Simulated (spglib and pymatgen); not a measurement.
## Pb(IO3)2 in P-1

Space group P-1 (No. 2); a = 6.9517 Å, b = 7.0951 Å, c = 13.2374 Å, α = 85.56°, β = 86.41°, γ = 63.12°

```tsv
atom	site	symmetry	x	y	z
Pb	2i	1	0.0234	0.1524	0.1309
Pb	2i	1	0.0348	0.6739	0.3702
I	2i	1	0.3457	0.0400	0.3839
I	2i	1	0.6687	0.3904	0.3845
I	2i	1	0.3287	0.1455	0.8750
I	2i	1	0.3288	0.5051	0.1172
O	2i	1	0.0968	0.0695	0.3319
O	2i	1	0.2654	0.0588	0.5179
O	2i	1	0.3290	0.3017	0.3525
O	2i	1	0.4228	0.6329	0.4101
O	2i	1	0.7020	0.4461	0.2516
O	2i	1	0.1446	0.5324	0.5600
O	2i	1	0.4166	0.0933	0.1060
O	2i	1	0.2781	0.0888	0.7512
O	2i	1	0.1562	0.0545	0.9494
O	2i	1	0.0721	0.5108	0.1613
O	2i	1	0.7208	0.4526	0.0179
O	2i	1	0.2811	0.7631	0.1553
```

Q: Decompose the zone-centre vibrations into irreducible representations and say which are IR or Raman active.

A: Point group -1, 36 atoms in the primitive cell, 108 modes. Γ = 54Ag + 54Au. Acoustic: 3Au. IR active: 51Au. Raman active: 54Ag. Silent: none. (Labels as in phonopy's character tables, standard setting.)

The structure is the DFT-relaxed one (GGA, GGA+U or r2SCAN) of Materials Project entry mp-1199242. Analysis: spglib and pymatgen, 0.01 Å.
